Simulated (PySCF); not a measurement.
Gas-phase reaction: 2 SiO2 + 2 SiCl2 = Si2O2 + 2 SiOCl2

Energies from PySCF, thermal terms from the rigid-rotor harmonic-oscillator model, ideal gas at 1 bar. † marks an energy on the PBE0/def2-TZVP geometry and frequencies; other levels use their own. MP2 freezes the core. 6-31G* has spherical d functions here. All species are closed-shell singlets. B3LYP is the form with VWN-RPA correlation. Si2O2, SiOCl2: computed as isolated molecules; such fragments, hydroxides, amides, oligomers or adducts are transient or little studied in the gas. MP2 isn't extrapolated to the basis-set limit; its ΔH°(298 K) is -411.2 kJ in def2-SVP and -436.1 kJ in def2-TZVPP. The harmonic model lacks anharmonicity and excited electronic states, which grow with temperature; levels with a mode under 35 cm⁻¹ are left out.

ΔH° and ΔS° at 298 K: B3LYP/6-31G* -413 kJ, -154 J/K; B3LYP/def2-TZVP† -406 kJ, -153 J/K; M06-2X/def2-TZVP† -467 kJ, -153 J/K; MP2/def2-SVP† -411 kJ, -153 J/K; MP2/def2-TZVPP† -436 kJ, -153 J/K; PBE/def2-SVP -382 kJ, -148 J/K.

### Question
With the heat capacities included, give log10 K (1 bar) at 600, 800, 1200, 1600, 1800 K from B3LYP/6-31G*, B3LYP/def2-TZVP†, M06-2X/def2-TZVP†, MP2/def2-SVP†, MP2/def2-TZVPP†, PBE/def2-SVP.

### Answer
```
T (K)  B3LYP/6-31G*  B3LYP/def2-TZVP†  M06-2X/def2-TZVP†  MP2/def2-SVP†  MP2/def2-TZVPP†  PBE/def2-SVP
-----  ------------  ----------------  -----------------  -------------  ---------------  ------------
600            28.0              27.4               32.7           27.8             30.0          25.5
800            19.0              18.6               22.5           18.9             20.5          17.3
1200           10.1               9.8               12.5           10.0             11.1           9.0
1600            5.6               5.5                7.4            5.6              6.4           5.0
1800            4.2               4.0                5.8            4.2              4.9           3.6
```
